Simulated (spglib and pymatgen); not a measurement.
Simulated powder pattern, Co Kα, λ = 1.79026 Å (kinematic, ideal powder, no thermal factors, no anomalous dispersion; the 14 strongest lines at most, above 1 %, up to 2θ = 90°):

| 2θ (°) | I/Imax (%) |
|---|---|
| 25.30 | 20 |
| 27.29 | 31 |
| 28.52 | 81 |
| 29.43 | 35 |
| 31.70 | 100 |
| 34.85 | 57 |
| 36.99 | 40 |
| 46.53 | 40 |
| 47.04 | 25 |
| 47.27 | 25 |
| 47.96 | 34 |
| 53.86 | 15 |
| 60.87 | 22 |
| 67.14 | 16 |

### Question
To which candidate does the pattern belong?
(A) Rb3ClO, Pnma (No. 62), a = 8.7137 Å, b = 4.3214 Å, c = 15.7208 Å, α = β = γ = 90.00°
(B) Rb2PbO2, P-1 (No. 2), a = 7.5728 Å, b = 7.8045 Å, c = 10.4155 Å, α = 84.89°, β = 70.38°, γ = 61.08°
(C) RbMnO4, Pnma (No. 62), a = 9.4982 Å, b = 5.6437 Å, c = 7.5893 Å, α = β = γ = 90.00°
(D) Rb3MnO3, P2₁/c (No. 14), a = 6.8976 Å, b = 11.8584 Å, c = 7.0461 Å, α = γ = 90.00°, β = 98.41°

### Answer
C, RbMnO4, Pnma (No. 62), a = 9.4982 Å, b = 5.6437 Å, c = 7.5893 Å, α = β = γ = 90.00°

Other candidates: Rb2PbO2, DFT-relaxed, Materials Project mp-504598; Rb3MnO3, DFT-relaxed, Materials Project mp-553971; Rb3ClO, DFT-relaxed, Materials Project mp-755428.

Structure: Materials Project mp-18301, relaxed with DFT. By spglib and pymatgen, symprec 0.01 Å.
